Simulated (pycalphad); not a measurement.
Effect of Sn content in Zn-Sn

CALPHAD calculation (pycalphad, COST 507 light-alloy database (1999)), 1 atm. These are 1990s assessments: newer ones move some temperatures and phases. Amounts are mole fractions of atoms.

```
alloy             liquidus (K)  first solid  solidus (K)                 phases at 310 K
----------------  ------------  -----------  -----------  ------------------------------
Zn-0.11Sn (at.%)             ?       HCP_ZN            ?  HCP_ZN 1.00, BCT_A5 under 0.01
Zn-0.43Sn (at.%)           691       HCP_ZN          472  HCP_ZN 1.00, BCT_A5 under 0.01
Zn-0.65Sn (at.%)           689       HCP_ZN          472        HCP_ZN 0.99, BCT_A5 0.01
Zn-0.86Sn (at.%)           688       HCP_ZN          472        HCP_ZN 0.99, BCT_A5 0.01
Zn-1.29Sn (at.%)           686       HCP_ZN          472        HCP_ZN 0.99, BCT_A5 0.01
Zn-1.72Sn (at.%)           684       HCP_ZN          472        HCP_ZN 0.98, BCT_A5 0.02
```

Q: What belongs in the gaps?

A: 
- Zn-0.11Sn (at.%), liquidus (K): 692
- Zn-0.11Sn (at.%), solidus (K): 676

HCP_ZN is hcp (Zn); BCT_A5 is bct (Sn).
